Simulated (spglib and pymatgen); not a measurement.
HoBi₂IO₄: a form to analyse

Space group P4/mmm (No. 123); a = 3.937 Å, b = 3.937 Å, c = 9.687 Å, α = 90.00°, β = 90.00°, γ = 90.00°

```csv
atom,site,symmetry,x,y,z
Ho,1a,4/mmm,0.0000,0.0000,0.0000
Bi,2h,4mm,0.5000,0.5000,0.2565
I,1b,4/mmm,0.0000,0.0000,0.5000
O,4i,2mm.,0.0000,0.5000,0.1415
```

### Question
Compute the powder pattern for Cu Kα radiation (λ = 1.54184 Å).

### Answer
Simulated powder pattern, Cu Kα, λ = 1.54184 Å (kinematic, ideal powder, no thermal factors, no anomalous dispersion; the 30 strongest lines at most, above 1 %, up to 2θ = 90°):

| 2θ (°) | I/Imax (%) | hkl |
|---|---|---|
| 9.13 | 3.2 | (001) |
| 18.32 | 2.7 | (002) |
| 22.58 | 2.8 | (100) |
| 29.23 | 100 | (102) |
| 32.15 | 32 | (110) |
| 37.12 | 11 | (004) |
| 37.25 | 1.3 | (112) |
| 42.89 | 1.6 | (113) |
| 43.89 | 1.0 | (104) |
| 46.11 | 17 | (200) |
| 49.91 | 27 | (114) |
| 55.53 | 34 | (212) |
| 60.62 | 11 | (204) |
| 62.14 | 12 | (106) |
| 67.26 | 5.6 | (220) |
| 74.97 | 7.2 | (302) |
| 76.51 | 6.0 | (310) |
| 79.09 | 1.6 | (008) |
| 79.40 | 5.4 | (224) |
| 80.76 | 12 | (216) |
| 87.94 | 4.3 | (118) |
| 88.25 | 11 | (314) |

Structure: Materials Project mp-551101, relaxed with DFT. By spglib and pymatgen, symprec 0.01 Å.
